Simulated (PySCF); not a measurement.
Gas-phase reaction: H2CSiH2 + C4H8 (cyclic) + CH3SiH3 + Cl2 = 2 (CH3)3SiCl

Method: PySCF energies plus ideal-gas RRHO corrections (1 bar). † marks an energy on the PBE0/def2-TZVP geometry and frequencies; other levels use their own. 6-31G* has spherical d functions here. All species are closed-shell singlets. B3LYP is the form with VWN-RPA correlation. H2CSiH2: computed as isolated molecules; such fragments, hydroxides, amides, oligomers or adducts are transient or little studied in the gas.

B3LYP/6-31G* gives ΔH°(298 K) = -831 kJ.

Q: What do ωB97M-V/def2-TZVP†, PBE/def2-TZVP†, PBE/def2-SVP give?

A: ωB97M-V/def2-TZVP†: -894 kJ; PBE/def2-TZVP†: -835 kJ; PBE/def2-SVP: -827 kJ. For scale, ΔH°(298 K) is -831 kJ at this level, -894 kJ at ωB97M-V/def2-TZVP†, and runs from -915 to -439 kJ over the 18 levels computed († marks an energy on the PBE0/def2-TZVP geometry).
